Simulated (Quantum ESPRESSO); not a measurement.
```yaml
crystal:
  lattice:
    - [0.00000, 5.33221, 5.33221]
    - [5.33221, 0.00000, 5.33221]
    - [5.33221, 5.33221, 0.00000]
  atoms:
    - { symbol: Cs, position: [0.75000, 0.75000, 0.75000] }
    - { symbol: Cs, position: [0.25000, 0.25000, 0.25000] }
    - { symbol: Li, position: [0.50000, 0.50000, 0.50000] }
    - { symbol: Sb, position: [0.00000, 0.00000, 0.00000] }
    - { symbol: Cl, position: [0.74919, 0.25081, 0.25081] }
    - { symbol: Cl, position: [0.25081, 0.74919, 0.74919] }
    - { symbol: Cl, position: [0.25081, 0.74919, 0.25081] }
    - { symbol: Cl, position: [0.74919, 0.25081, 0.74919] }
    - { symbol: Cl, position: [0.25081, 0.25081, 0.74919] }
    - { symbol: Cl, position: [0.74919, 0.74919, 0.25081] }
```
Geometry: a computed entry of the Materials Project; it was not checked against measured cells. It is Cs2LiSbCl6 in Fm-3m; whether this form has been observed was not checked. Stability against distortions was not tested.

A lattice sum over point charges, one formal value an element (Cs +1, Li +1, Sb +3, Cl -1), with no Sternheimer factor, costs far less than a self-consistent run. Taken along the main axis of each site's self-consistent tensor, it gives:

```csv
site,"V along that axis, point charges (a.u.)"
"Cl (atoms 5, 6, 7, 8, 9, 10)",0.042
```

Task: How do the values of a PBE PAW density (pw.x of a modified build of Quantum ESPRESSO, JTH datasets) with the all-electron reconstruction of Petrilli and co-workers compare?

Result: 
```json
[
 {"site": "Cl", "Vzz, PAW (a.u.)": "1.198", "PAW over point charges": "29"}
]
```
  Cores are frozen. Against all-electron runs on small test molecules, this scheme's |Vzz| missed by −3 to −9 % on Cl.
